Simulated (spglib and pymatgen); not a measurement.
Simulated powder pattern, Cu Kα1, λ = 1.54056 Å (kinematic, ideal powder, no thermal factors, no anomalous dispersion; the 14 strongest lines at most, above 1 %, up to 2θ = 90°):

```csv
2θ (°),I/Imax (%)
29.54,27
29.83,28
30.02,31
30.91,23
31.26,44
33.82,58
34.09,28
34.38,24
34.97,25
35.07,99
35.46,26
35.60,54
43.98,100
45.93,22
```

### Question
To which candidate does the pattern belong?
(A) Eu3(GeAs2)2, P2₁/c (No. 14), a = 7.5194 Å, b = 18.1458 Å, c = 7.4645 Å, α = γ = 90.00°, β = 111.38°
(B) Eu4As7Ir8, P2₁/m (No. 11), a = 13.1063 Å, b = 4.1146 Å, c = 13.6222 Å, α = γ = 90.00°, β = 98.49°
(C) Ca4As7Ir8, P2₁/m (No. 11), a = 12.9779 Å, b = 4.0864 Å, c = 13.5409 Å, α = γ = 90.00°, β = 98.24°
(D) Eu3(SiAs2)2, P2₁/c (No. 14), a = 7.4593 Å, b = 17.9150 Å, c = 7.2926 Å, α = γ = 90.00°, β = 111.46°

### Answer
B, Eu4As7Ir8, P2₁/m (No. 11), a = 13.1063 Å, b = 4.1146 Å, c = 13.6222 Å, α = γ = 90.00°, β = 98.49°

Other candidates: Eu3(GeAs2)2, DFT-relaxed, Materials Project mp-1200526; Ca4As7Ir8, DFT-relaxed, Materials Project mp-31234; Eu3(SiAs2)2, DFT-relaxed, Materials Project mp-1199837.

Coordinates from mp-1205141 of the Materials Project (computed, not measured). Analysis: spglib and pymatgen, 0.01 Å.
